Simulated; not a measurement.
Output of an unnamed-code run (abridged):

```
WARN output.stress: scf.convergence.dr2_threshold = 1e-7 eV (the SCF's general default) is looser than the 7e-10 eV advised for a printed stress (1e-10 eV for …
WARN output.stress: scf.exx.energy_threshold = 1e-6 eV is looser than the 7e-8 eV advised for a stress under a hybrid functional (1e-8 eV for each atom of the …
WARN dft: RAYON_NUM_THREADS=1 ignored (pool sized by the plan → 1); use --threads N
basis.fft_grid_basis auto: the FFT boxes are laid along the combinations [[1, 0, 1], [0, 1, 1], [0, 0, 1]] of the cell's own vectors, 4.021, 4.021 and 7.412 Å …
Pseudopotentials: kind: paw
Pseudopotential: Rb, paw, valence charge 9
Pseudopotential: Mg, paw, valence charge 10
Pseudopotential: F, paw, valence charge 7
davidson cushion auto → on  (no smearing: the cushion is to keep the highest requested band from converging to the state above it …
Crystal: 7 atoms, lattice volume = 110.669 Å³
Basis set: ecut = 420 eV, 2187 PW (Γ), FFT grids on a1+a3, a2+a3, a3, exchange–correlation on 54×54×100 points (8 copies of the dense FFT grid, shifted against one another)
Bands: 35, of which v1, the nominal top of the filled ones, is band 28 counted from 1 (27 counted from 0)
Symmetry: 16 space group operations
Space group: I4/mmm (ITA 139), of the structure as read, at distance tolerance 4.8e-5 Å
k-points: 13 of 64
PAW frozen core: Rb, regenerated for the run's functional, and the local potential with it
PAW frozen core: Mg, regenerated for the run's functional, and the local potential with it
PAW frozen core: F, regenerated for the run's functional, and the local potential with it
Initial density: superposition of atomic densities (neutral atoms: chi_scale 0, normalization atom), corrected by the library's trained network
Initial wavefunctions: pseudopotential atomic-orbital guess
Eigensolver: davidson
Functional: x = pbe(κ = 0.804, μ = 0.2195149727645171), c = pbe(β = 0.06672455060314922), warm-up for x = 0.75 pbe(κ = 0.804, μ = 0.2195149727645171) + 0.25 exact, c = pbe(β = 0.06672455060314922)
   [... inner SCF lines left out ...]
SCF 1 stopped early in 2 iterations: F = -11702.364380 eV  dr2 = 1.31e-4
Functional: x = 0.75 pbe(κ = 0.804, μ = 0.2195149727645171) + 0.25 exact, c = pbe(β = 0.06672455060314922)
Exchange kernel: α = 0.2500, full range, Wigner–Seitz truncation, v(0) = 12267.7019 eV·Å³, q-mesh 4×4×4, nearest image of the exchange supercell L = 16.08 Å, …
SCF 2 stopped early in 6 iterations: F = -11707.419504 eV  dr2 = 1.99e-6
hybrid outer 1: dexx = +1.682e-2 eV, tail = 7.86e-5 eV
Exchange kernel: α = 0.2500, full range, Wigner–Seitz truncation, v(0) = 12267.7019 eV·Å³, q-mesh 4×4×4, nearest image of the exchange supercell L = 16.08 Å, …
SCF 3 converged in 5 iterations: F = -11707.419946 eV  dr2 = 8.36e-10
hybrid outer 2: dexx = +9.076e-7 eV, tail = 3.45e-8 eV, Δε = 3.25e-3 eV (about 1.13e-4 eV left of the loop's levels), ΔF = 4.70e-3 eV/Å (tail 7.65e-4)
hybrid SCF converged: 2 outer / 11 inner (+2 warm-up), last move |dexx| = 9.08e-7 eV, tail = 3.45e-8 eV
Stability not checked (fock_operator)
Free energy (F): -11707.419946 eV
Frozen-core exchange: fock
Harris-Foulkes:  -11707.419946 eV  (|F-HF|=1.76e-10)
Internal energy: -11707.419946 eV  (E = F + TS)
E sigma→0 (E₀):  -11707.419946 eV
Fermi energy:    0.814538 eV
--- Per-component energies (eV) ---
  E_band       = -706.269247
  E_kinetic    = 1305.511032
  E_local      = -5537.865898  (includes V_loc(G=0)·N_el)
  E_nonlocal   = 728.356177
  E_hartree    = 2026.240885
  E_xc         = -475.232774
  E_vxc        = -562.618642  (∫ρ·V_xc dr)
  E_exx        = -222.546341  (= α·E_x^exact, valence–valence)
  E_paw        = -6254.699938  (= ΣΔE_a)
  E_vpaw       = -247.051020  (= ΣTr[D̂ρ^β])
  E_aug_tail   = 0.008314  (compensation charges beyond the density's cutoff)
  E_ewald      = -3276.335734
  E_core_change = -0.855668  (= ΣΔE_core)
  E_smearing   = -0.000000  (= −TS)
  E_closure    = -0.000000  (closes the sum)
  Σ components = -11707.419946   (vs F -11707.419946, Δ=1.82e-12)
--- Forces (eV/Å), atoms counted from 1 ---
  atom   1  Rb    -0.00000000    -0.00000000     0.02014933
  atom   2  Rb    -0.00000000    -0.00000000    -0.02014933
  atom   3  Mg    -0.00000000     0.00000000     0.00000000
  atom   4  F      0.00000000     0.00000000    -0.00000000
  atom   5  F      0.00000000     0.00000000    -0.00000000
  atom   6  F      0.00000000    -0.00000000    -0.05952325
  atom   7  F     -0.00000000    -0.00000000     0.05952325
  max |Σ_I F_I| component: 6.94e-18 eV/Å
--- Stress (GPa, compression-positive) ---
        2.251225       0.000000       0.000000
        0.000000       2.251225       0.000000
       -0.000000      -0.000000       2.139845
  P = ⅓ Tr σ = 2.2141 GPa (22.141 kbar)
  The stress holds the Pulay correction. Without it, at fixed plane waves, as pw.x and ABINIT print it: P = 2.0167 GPa
--- Band table (eV; the first three rows and the last of 13) ---
  k-point 0: bands = ["-73.8101", "-38.7350", "-38.7350", "-38.7162", "-22.9183", "-22.7348", "-20.6965", "-20.2656", "-19.8130", "-19.7599", "-6.0389", "-5.7297", "-5.7297", "-5.6249", "-5.6249", "-5.5750", "-1.5096", "-1.5096", "-1.0325", [...]
  k-point 1: bands = ["-73.8101", "-38.7381", "-38.7380", "-38.7159", "-22.8009", "-22.7016", "-20.5846", "-20.3533", "-19.8471", "-19.8261", "-6.0946", "-6.0454", "-5.7746", "-5.7426", "-5.6099", "-5.4703", "-2.1629", "-0.9710", "-0.9137", [...]
  k-point 2: bands = ["-73.8101", "-38.7411", "-38.7411", "-38.7157", "-22.7025", "-22.6886", "-20.4385", "-20.4384", "-19.8778", "-19.8347", "-6.3384", "-6.1936", "-6.0345", "-6.0178", "-5.8738", "-5.6162", "-2.6743", "-0.9637", "-0.3596", [...]
  k-point 12: bands = ["-73.8101", "-38.7350", "-38.7350", "-38.7162", "-22.8475", "-22.8082", "-20.7108", "-20.2656", "-19.7970", "-19.7562", "-6.1131", "-5.8218", "-5.8218", "-5.5254", "-5.5240", "-5.5240", "-1.5013", "-1.5013", "-0.6707", [...]
```

The structure:

```xyz
7
Lattice="-2.0104 2.0104 6.8452 2.0104 -2.0104 6.8452 2.0104 2.0104 -6.8452" Properties=species:S:1:pos:R:3 pbc="T T T"
Rb     0.0000     0.0000     8.8874
Rb     0.0000     0.0000     4.8030
Mg     0.0000     0.0000     0.0000
F      2.0104     0.0000     0.0000
F      0.0000     2.0104     0.0000
F      0.0000     0.0000    11.7050
F      0.0000     0.0000     1.9854
```

Q: Reconstruct the input of this run.

A: Other spellings and defaults could give the same log, and not every line can be read from it. The input that was run (DFT, PBE0, plane waves, default PAW files made with PBE):

Input for the unnamed code:
```yaml
# Rb2MgF4
crystal:
  lattice:
    - [-2.010433, 2.010433, 6.845209]
    - [2.010433, -2.010433, 6.845209]
    - [2.010433, 2.010433, -6.845209]
  atoms:
    - { symbol: Rb, position_ang: [0.000000, -0.000000, 8.887409] }
    - { symbol: Rb, position_ang: [-0.000000, 0.000000, 4.803009] }
    - { symbol: Mg, position_ang: [0.000000, 0.000000, 0.000000] }
    - { symbol: F, position_ang: [2.010433, 0.000000, 0.000000] }
    - { symbol: F, position_ang: [0.000000, 2.010433, 0.000000] }
    - { symbol: F, position_ang: [0.000000, -0.000000, 11.705034] }
    - { symbol: F, position_ang: [0.000000, -0.000000, 1.985384] }
basis:
  ecutwfc: 420.0
kpoints:
  mp_grid: { grid: [4, 4, 4] }
hamiltonian:
  xc: pbe0
  pseudopotentials: { kind: paw }
scf:
  occupations: { method: fixed }
output:
  forces: true
  eigenvalues: true
  stress: true
```

The starting cell comes from a database of computed structures (which also holds hypothetical and non-ambient phases and stackings), without a prior relaxation at this level. Its lattice was rescaled by a random factor within 2.5 % of one. The unnamed code's pressure includes its estimate of the finite-basis (Pulay) stress.

The unnamed code is a first-principles code.
